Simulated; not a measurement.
# Which settings does a film's induced dipole need? PbF2 (111); KCaF3 (001), KF faces; CsPbCl3 (001), CsCl faces; and others

Insulating films are put in a field, and one input is changed at a time (r2SCAN brings its own, higher cutoff). Which short cuts are safe at the 1 % level, and how do they compare with the choice of functional?

**Method.** Plane waves with PAW datasets (the program's set soft_2). Unrelaxed symmetric films; the reference is PBE at the default cutoff, the mesh listed, 18 Å of vacuum, 0.1 V/Å and an SCF threshold of 1e-10 eV. It gives the electronic response, atoms held, as p/(ε₀AE) in Å: induced dipole p over cell area A and outer field E, the thickness of a perfect conductor with that dipole. The other columns give the change in per cent.

The runs side by side:

```
                     film  mesh  reference (Å)  250 eV  2×2 mesh (2×1 if oblong)  10 Å vacuum  0.3 V/Å  threshold 1e-4  threshold 1e-6   LDA  r2SCAN
               PbF2 (111)   6×6           7.24    −1.0                      +0.2          0.0      0.0             0.0            +0.1  +0.4    −2.1
    KCaF3 (001), KF faces   6×6           5.88    −0.9                      +0.2          0.0     +0.1            −0.1             0.0  +1.1    −4.2
CsPbCl3 (001), CsCl faces   6×6          10.06    −0.2                      +1.0         −0.1     +0.1            −0.2             0.0  +1.2    −2.6
 SrTiO3 (001), TiO2 faces   8×8           8.69    +0.2                      +1.1          0.0      0.0            +0.8             0.0  +0.2    −2.0
  KZnF3 (001), ZnF2 faces   6×6           6.27    −1.4                      +0.5          0.0      0.0            −0.1             0.0  +1.1    −3.9
               SrTe (001)   6×6          14.54     0.0                      +1.6         −0.4     +0.1            −0.1            +0.1  +0.3    −2.2
 BaHfO3 (001), HfO2 faces   6×6           9.04    +0.3                      +0.9         −0.1     +0.1            −0.2             0.0  +0.1    −2.2
```

**Reading.** Within 1 % on every film: 10 Å vacuum, 0.3 V/Å, threshold 1e-4 and threshold 1e-6. The riskiest is “2×2 mesh (2×1 if oblong)”, off by up to 1.6 % (SrTe (001)). LDA moves the result by +0.1 to +1.2 % and r2SCAN by −4.2 to −2.0 %. So the step from PBE to r2SCAN outweighs every short cut, by the largest changes.

Caveats: Occupations are fixed; runs at Γ alone were made too and are not listed, nor are films whose bands come near to overlapping. An ε taken from such thicknesses carries their relative error times about ε − 1. Perovskites are taken as ideal cubic. Each short cut was tried alone. The table is a selection: not every member that was run is listed.

Wall times in the study that this comes from, which may hold more runs than are used here (SCF), on shared hosts:

| level | formula | atoms | k-mesh | cutoff | hardware | runs | wall time |
| --- | --- | --- | --- | --- | --- | --- | --- |
| PBE | PbF2 | 9 | 1×1×1 to 12×12×1 | 250 eV to 1800 eV | 2 threads of Arm Neoverse N1 | 19 | 2.9 s to 2.8 min each |
| LDA | PbF2 | 9 | 6×6×1 | 420 eV | 2 threads of Arm Neoverse N1 | 1 | 18 s |
| r2SCAN | PbF2 | 9 | 6×6×1 | 500 eV | 2 threads of Arm Neoverse N1 | 1 | 49 s |
| PBE | K3Ca2F7 | 12 | 1×1×1 to 12×12×1 | 250 eV to 1500 eV | 4 threads of Intel Xeon 6975P-C (Granite Rapids) | 19 | 1.4 to 53 s each |
| LDA | K3Ca2F7 | 12 | 6×6×1 | 420 eV | 4 threads of Intel Xeon 6975P-C (Granite Rapids) | 1 | 7.4 s |
| r2SCAN | K3Ca2F7 | 12 | 6×6×1 | 500 eV | 4 threads of Intel Xeon 6975P-C (Granite Rapids) | 1 | 13 s |
| PBE | Cs3Pb2Cl7; K2Zn3F8; SrTe | 10 to 13 | 1×1×1 to 12×12×1 | 250 eV to 1500 eV | 4 threads of Arm Neoverse V1 | 56 | 1.4 s to 2.2 min each |
| LDA | Cs3Pb2Cl7; K2Zn3F8; SrTe | 10 to 13 | 6×6×1 | 420 eV | 4 threads of Arm Neoverse V1 | 3 | 13 to 26 s each |
| r2SCAN | Cs3Pb2Cl7; K2Zn3F8; SrTe | 10 to 13 | 6×6×1 | 500 eV | 4 threads of Arm Neoverse V1 | 3 | 23 to 66 s each |
| PBE | Sr2Ti3O8 | 13 | 2×2×1 to 16×16×1 | 250 eV to 1380 eV | 4 threads of Arm Neoverse V2 | 18 | 2.2 to 86 s each |
| LDA | Sr2Ti3O8 | 13 | 8×8×1 | 420 eV | 4 threads of Arm Neoverse V2 | 1 | 16 s |
| r2SCAN | Sr2Ti3O8 | 13 | 8×8×1 | 500 eV | 4 threads of Arm Neoverse V2 | 1 | 26 s |
| PBE | Ba2Hf3O8 | 13 | 1×1×1 to 12×12×1 | 250 eV to 1380 eV | 4 threads of AMD EPYC 7R43 (Zen 3) | 19 | 2.8 s to 2 min each |
| LDA | Ba2Hf3O8 | 13 | 6×6×1 | 420 eV | 4 threads of AMD EPYC 7R43 (Zen 3) | 1 | 24 s |
| r2SCAN | Ba2Hf3O8 | 13 | 6×6×1 | 500 eV | 4 threads of AMD EPYC 7R43 (Zen 3) | 1 | 43 s |

[Logs are printed without paths, hosts, clocks, repeated set-up lines and the standing remarks that a program may print on its own settings, such as how far it seeks lower states.]
